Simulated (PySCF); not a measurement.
Gas-phase reaction: B(CH3)3 = B + 6 H + 3 CH

Computed with PySCF and rigid-rotor harmonic-oscillator thermochemistry at 1 bar. † marks an energy on the PBE0/def2-TZVP geometry and frequencies; other levels use their own. Open shells (unrestricted): B (multiplicity 2), H (multiplicity 2), CH (multiplicity 2); the rest are closed-shell singlets. Spin-orbit splitting is ignored; it lowers the true energy and changes the entropy of B, CH. Warning, spin contamination: CH (PBE/def2-TZVP†, PBE0/def2-TZVP, r2SCAN/def2-TZVP†, ωB97M-V/def2-TZVP†).

PBE0/def2-TZVP gives ΔH°(298 K) = 3808 kJ.

Q: What do PBE/def2-TZVP†, r2SCAN/def2-TZVP†, ωB97M-V/def2-TZVP† give?

A: PBE/def2-TZVP†: 3823 kJ; r2SCAN/def2-TZVP†: 3815 kJ; ωB97M-V/def2-TZVP†: 3795 kJ. For scale, ΔH°(298 K) is 3808 kJ at this level, 3795 kJ at ωB97M-V/def2-TZVP†, and runs from 3696 to 4289 kJ over the 13 levels computed († marks an energy on the PBE0/def2-TZVP geometry).
